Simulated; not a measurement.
The program is run on MgZn3S4 (P1, 8 atoms in the cell), and the run fails. The aim is a self-consistent single point with DFT, r2SCAN, plane waves, default PAW files made with PBE.

Cell that was meant: a = 6.2840 Å, b = 6.2840 Å, c = 6.2867 Å, α = 99.56°, β = 99.56°, γ = 33.61°.

Part of the input:

Input for the program:
```yaml
    - [6.015605, 1.817010, 0.000000]
    - [-1.090408, 0.000000, 6.191404]
  atoms:
    - { symbol: Mg, position_ang: [0.020901, -0.023886, -0.000019] }
    - { symbol: Zn, position_ang: [0.739032, 0.762256, 0.252232] }
    - { symbol: Zn, position_ang: [0.271069, 0.243390, 0.752751] }
    - { symbol: Zn, position_ang: [0.516216, 0.490237, 0.507887] }
    - { symbol: S, position_ang: [0.126440, 0.131016, 0.383322] }
    - { symbol: S, position_ang: [0.868062, 0.876080, 0.611321] }
    - { symbol: S, position_ang: [0.610008, 0.632061, 0.868673] }
    - { symbol: S, position_ang: [0.348283, 0.388847, 0.123834] }
basis:
  ecutwfc: 500.0
kpoints:
```

Log, with long lists cut:

```
SCF iter   1: F=—  HF=-48972.633350 eV  |F-HF|=—  |Δ(HF+E_count)|=         —  Δρ=6.81e0  dr2=6.41e4  dr2_τ=1.05e4  ethr=1.77e-3  ⟨swp⟩=93.0  Hψ=75621  notcnv=42  defer=990
all-band conjugate gradients solve this SCF's bands
preconditioner: auto → LDOS
SCF iter   2: F=—  HF=-10392.054191 eV  |F-HF|=—  |Δ(HF+E_count)|=    3.86e4  Δρ=4.11e0  dr2=1.27e4  dr2_τ=4.66e6  ethr=1.77e-3  ⟨swp⟩=31.7  Hψ=33062  notcnv=0  defer=187
   [... lines left out ...]
SCF iter  21: F=—  HF=-2922.794183 eV  |F-HF|=—  |Δ(HF+E_count)|=   1.30e-5  Δρ=5.54e-5  dr2=3.85e-6  dr2_τ=2.77e-7  ethr=2.95e-9  ⟨swp⟩=12.1  Hψ=8581  notcnv=0  defer=39
SCF iter  22: F=—  HF=-2922.794185 eV  |F-HF|=—  |Δ(HF+E_count)|=   1.74e-6  Δρ=1.60e-5  dr2=2.17e-7  dr2_τ=2.75e-8  ethr=2.95e-9  ⟨swp⟩=10.4  Hψ=7140  notcnv=0  defer=39
SCF iter  23: F=-2922.794185 eV  HF=-2922.794185 eV  |F-HF|=4.53e-8  |Δ(HF+E_count)|=   2.19e-7  Δρ=8.40e-6  dr2=7.04e-8  dr2_τ=6.78e-9  ethr=1.43e-10  ⟨swp⟩=115.2  Hψ=46446  notcnv=0
Error: refused after 23 iterations: one_centre_occupation = 7.20e0 (threshold 2.00e0); read on the Mg atom at site 0 (counted from 0), in its partial waves of l = 2. The loop had accepted its state. The figure is how many electrons the atom's PAW partial-wave expansion lays in one spin orbital inside its sphere. Of a state that the partial waves describe, at an atom whose sphere does not reach far into another's, it is at most what a level can hold: about one, and more with the corrected tetrahedra; the threshold leaves room over one. Most likely the run has filled a ghost state, a level that the dataset's projectors bind and the atom lacks (a dataset that is sound under one [...]
```

Question: What caused this, and what should be changed?

Answer: The fault is this: fractional positions typed under position_ang. The same three numbers mean different points as fractional and as Cartesian coordinates. To fix it, make label and numbers agree, by changing either. The run ended without a result after 23 iterations.

The sound input it was made from differs as follows (other fixes are possible):
```diff
-    - { symbol: Mg, position_ang: [0.020901, -0.023886, -0.000019] }
-    - { symbol: Zn, position_ang: [0.739032, 0.762256, 0.252232] }
-    - { symbol: Zn, position_ang: [0.271069, 0.243390, 0.752751] }
-    - { symbol: Zn, position_ang: [0.516216, 0.490237, 0.507887] }
-    - { symbol: S, position_ang: [0.126440, 0.131016, 0.383322] }
-    - { symbol: S, position_ang: [0.868062, 0.876080, 0.611321] }
-    - { symbol: S, position_ang: [0.610008, 0.632061, 0.868673] }
-    - { symbol: S, position_ang: [0.348283, 0.388847, 0.123834] }
+    - { symbol: Mg, position: [0.020901, -0.023887, -0.000018] }
+    - { symbol: Zn, position: [0.739031, 0.762255, 0.252232] }
+    - { symbol: Zn, position: [0.271066, 0.243391, 0.752751] }
+    - { symbol: Zn, position: [0.516219, 0.490236, 0.507885] }
+    - { symbol: S, position: [0.126437, 0.131016, 0.383322] }
+    - { symbol: S, position: [0.868061, 0.876081, 0.611321] }
+    - { symbol: S, position: [0.610006, 0.632061, 0.868674] }
+    - { symbol: S, position: [0.348279, 0.388847, 0.123833] }
```

With that input, the run converged in 8 iterations: free energy E − TS (on the zero of these files) -15533.8521 eV; top of the valence band (on the code's own zero) 7.49 eV; gap on the k-point mesh 0.94 eV; pressure -1.20 GPa; largest force (vector length) 0.485 eV/Å (DFT, r2SCAN, plane waves, default PAW files made with PBE).

On the sound input: the starting cell comes from a database of computed structures (which also holds hypothetical and non-ambient phases and stackings), without a prior relaxation at this level. Its atoms were displaced at random from the sites of space group no. 12. The program's pressure includes its estimate of the finite-basis (Pulay) stress.
